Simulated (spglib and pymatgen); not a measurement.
Space group Cc (No. 9); a = 15.679 Å, b = 13.485 Å, c = 8.183 Å, α = 90.00°, β = 113.47°, γ = 90.00°

| atom | site | symmetry | x | y | z |
|---|---|---|---|---|---|
| Tl | 4a | 1 | 0.2564 | 0.2340 | 0.7428 |
| Tl | 4a | 1 | 0.1291 | 0.0218 | 0.0500 |
| Tl | 4a | 1 | 0.3718 | 0.5179 | 0.4489 |
| Tl | 4a | 1 | 0.2537 | 0.2669 | 0.2546 |
| Sn | 4a | 1 | 0.1285 | 0.4921 | 0.4599 |
| Sn | 4a | 1 | 0.0227 | 0.2325 | 0.2860 |
| Sn | 4a | 1 | 0.4992 | 0.2444 | 0.2531 |
| Sn | 4a | 1 | 0.3686 | 0.0114 | 0.5395 |
| F | 4a | 1 | 0.2404 | 0.0785 | 0.4081 |
| F | 4a | 1 | 0.4368 | 0.7191 | 0.4495 |
| F | 4a | 1 | 0.3268 | 0.0508 | 0.7615 |
| F | 4a | 1 | 0.1988 | 0.6181 | 0.4400 |
| F | 4a | 1 | 0.4045 | 0.3531 | 0.2378 |
| F | 4a | 1 | 0.4957 | 0.5841 | 0.2489 |
| F | 4a | 1 | 0.0892 | 0.1469 | 0.7473 |
| F | 4a | 1 | 0.2974 | 0.1172 | 0.0531 |
| F | 4a | 1 | 0.3956 | 0.2322 | 0.5952 |
| F | 4a | 1 | 0.1680 | 0.4467 | 0.2336 |
| F | 4a | 1 | 0.0564 | 0.2123 | 0.0403 |
| F | 4a | 1 | 0.2551 | 0.5766 | 0.0880 |

Q: Do the factor-group analysis of the Γ-point phonons.

A: Point group m, 40 atoms in the primitive cell, 120 modes. Γ = 60A' + 60A''. Acoustic: 2A' + A''. IR active: 58A' + 59A''. Raman active: 58A' + 59A''. Silent: none. (Labels as in phonopy's character tables, standard setting.)

Structure: Materials Project mp-676130, relaxed with DFT. By spglib and pymatgen, symprec 0.01 Å.
